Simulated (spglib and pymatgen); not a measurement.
Simulated powder pattern, Co Kα, λ = 1.79026 Å (kinematic, ideal powder, no thermal factors, no anomalous dispersion; the 14 strongest lines at most, above 1 %, up to 2θ = 90°):

| 2θ (°) | I/Imax (%) |
|---|---|
| 7.18 | 100 |
| 14.38 | 12 |
| 21.64 | 6.2 |
| 27.05 | 12 |
| 32.48 | 22 |
| 37.19 | 55 |
| 38.27 | 30 |
| 44.39 | 13 |
| 48.72 | 14 |
| 51.96 | 10 |
| 55.24 | 21 |
| 66.34 | 12 |
| 68.48 | 19 |
| 79.25 | 11 |

Problem. To which candidate does the pattern belong?
A) Na2TiS2O, P2₁/c (No. 14), a = 6.9299 Å, b = 13.7201 Å, c = 5.7948 Å, α = γ = 90.00°, β = 113.28°
B) Na2Eu2Ti3O10, I4/mmm (No. 139), a = b = 3.8619 Å, c = 28.6094 Å, α = β = γ = 90.00°
C) NaTi(SiO3)2, P-1 (No. 2), a = 5.3146 Å, b = 6.6508 Å, c = 6.6544 Å, α = 83.55°, β = 77.90°, γ = 77.96°

Solution. B, Na2Eu2Ti3O10, I4/mmm (No. 139), a = b = 3.8619 Å, c = 28.6094 Å, α = β = γ = 90.00°

Other candidates: Na2TiS2O, DFT-relaxed, Materials Project mp-557845; NaTi(SiO3)2, DFT-relaxed, Materials Project mp-1105550.

Structure: Materials Project mp-14996, relaxed with DFT. By spglib and pymatgen, symprec 0.01 Å.
